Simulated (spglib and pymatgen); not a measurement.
## Cu3Sn in Fm-3m

Space group Fm-3m (No. 225); a = 6.1661 Å, b = 6.1661 Å, c = 6.1661 Å, α = 90.00°, β = 90.00°, γ = 90.00°

| atom | site | symmetry | x | y | z |
|---|---|---|---|---|---|
| Cu | 4b | m-3m | 0.5000 | 0.5000 | 0.5000 |
| Cu | 8c | -43m | 0.2500 | 0.2500 | 0.2500 |
| Sn | 4a | m-3m | 0.0000 | 0.0000 | 0.0000 |

The cell is strained by -2 % along [110]; perpendicular directions and fractional coordinates are kept.

**Question.** Which space group has the crystal after this change?

**Answer.** Orthorhombic, point group mmm (order 8, from 48), Pearson symbol oI8. (No energy is implied.) Sites in one of the equivalent settings:

Space group Immm (No. 71); a = 4.2729 Å, b = 4.3601 Å, c = 6.1661 Å, α = β = γ = 90.00°

```json
[
 {"atom": "Cu", "site": "2c", "symmetry": "mmm", "x": "0.0000", "y": "0.0000", "z": "0.5000"},
 {"atom": "Cu", "site": "4j", "symmetry": "mm2", "x": "0.0000", "y": "0.5000", "z": "0.2500"},
 {"atom": "Sn", "site": "2a", "symmetry": "mmm", "x": "0.0000", "y": "0.0000", "z": "0.0000"}
]
```

Structure: Materials Project mp-838, relaxed with DFT. By spglib and pymatgen, symprec 0.01 Å.
